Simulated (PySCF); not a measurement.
Gas-phase reaction: 3 Al(CH₃)F₂ + 3 CH₂CHF → 3 Al(CH₃)₂F + CF₄ + 2 CF

Computed with PySCF and rigid-rotor harmonic-oscillator thermochemistry at 1 bar. † marks an energy on the PBE0/def2-TZVP geometry and frequencies; other levels use their own. MP2 freezes the core. Open shells (unrestricted): CF (multiplicity 2); the rest are closed-shell singlets. Spin-orbit splitting is ignored; it lowers the true energy and changes the entropy of CF. Al(CH₃)F₂, Al(CH₃)₂F: computed as isolated molecules; such fragments, hydroxides, amides, oligomers or adducts are transient or little studied in the gas. MP2 isn't extrapolated to the basis-set limit.

r2SCAN/def2-TZVP† gives ΔH°(298 K) = 1096 kJ.

What do MP2/def2-TZVPP†, PBE0/def2-TZVP, ωB97X-V/def2-TZVP† give?

MP2/def2-TZVPP†: 1162 kJ; PBE0/def2-TZVP: 1087 kJ; ωB97X-V/def2-TZVP†: 1070 kJ. For scale, ΔH°(298 K) is 1096 kJ at this level, 1090 kJ at ωB97M-V/def2-TZVP†, and runs from 907 to 1162 kJ over the 19 levels computed.
